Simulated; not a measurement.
DFT, PBE, plane waves, the program's default PAW files: Cs, long cell, atoms displaced (from the phase in space group 139, mp-1183694) (Cs10), 10 atoms. Basis and mesh were picked for this test and aren't claimed converged.

| Property | Result |
|---|---|
| cell | 5.65, 5.65, 56.49 Å; 121.7, 121.7, 87° |
| distance to the nearest atom | 5.42 to 5.48 Å |
| task | single point |
| k mesh | 4×4×1 |
| hamiltonian.xc | pbe |
| kind of files | paw |
| scf.occupations.method | fermi_dirac |
| scf.occupations.width | 0.05 eV |
| scf.initial_density.chi_scale | 0.1 |
| output.forces | true |
| binding of workers (--pin) | off |
| k-point pools (--kpoint-pools) | 1 |
| memory maximum (--max-ram) | 8GiB |
| accuracy | medium (default) |
| basis.precision | auto (default) |
| basis.xc_grid | 2 (default) |
| scf.eigensolver.kind | auto (default) |
| scf.convergence.dr2_threshold | 1e-06 (default) |
| scf.lower_state_search | light (default) |
| k-points after symmetry | 10 |
| bands at the start | 55 |
| electrons | 90 |
| plane waves at Γ | 24293 |
| cutoff (eV) | 420 |
| FFT grid | 40×40×384 |
| symmetry operations | 1 |

Settings of this run: scf.mixing.algorithm = anderson, scf.mixing.preconditioner = auto, scf.mixing.ndim = 1, scf.algorithm = auto; 4 threads.

| iteration | dr2 (eV) | Hψ |
|---|---|---|
| 1 | 1.82e-1 | 2484 |
| 2 | 9.32e-2 | 758 |
| 3 | 4.98e-2 | 550 |
| 4 | 2.78e-2 | 550 |
| 5 | 1.61e-2 | 550 |
| 6 | 9.48e-3 | 550 |
| 7 | 5.66e-3 | 550 |
| 8 | 3.41e-3 | 550 |
| 9 | 2.07e-3 | 550 |
| 10 | 1.26e-3 | 550 |
| 11 | 7.72e-4 | 550 |
| 12 | 4.75e-4 | 550 |
| 13 | 2.94e-4 | 550 |
| 14 | 1.83e-4 | 550 |
| 15 | 1.14e-4 | 550 |
| 16 | 7.17e-5 | 550 |
| 17 | 4.52e-5 | 550 |
| 18 | 2.87e-5 | 550 |
| 19 | 1.82e-5 | 550 |
| 20 | 1.17e-5 | 550 |
| 21 | 7.50e-6 | 550 |
| 22 | 4.84e-6 | 550 |
| 23 | 3.13e-6 | 550 |
| 24 | 2.04e-6 | 551 |
| 25 | 1.33e-6 | 551 |
| 26 | 8.93e-7 | 1531 |

It converged after 26 SCF iterations (all cycles of the run, searches included).

**Question.** The cycle is slow. Which setting should be changed?

**Answer.** One answer among several that fit: scf.mixing.ndim = not set (9 SCF iterations (all cycles of the run, searches included)) or scf.mixing.ndim = 4 (9 SCF iterations (all cycles of the run, searches included)) or scf.mixing.ndim = 16 (9 SCF iterations (all cycles of the run, searches included)), all else kept. With more settings changed, the fewest of all runs of this system: scf.mixing.algorithm = auto (default), scf.mixing.preconditioner = ldos, scf.mixing.ndim = not set (6). The first change moves the result by: energy under 0.001 meV/atom, forces (largest component) 0.0070 meV/Å. Counts are of single runs.

Keys are those of the program.
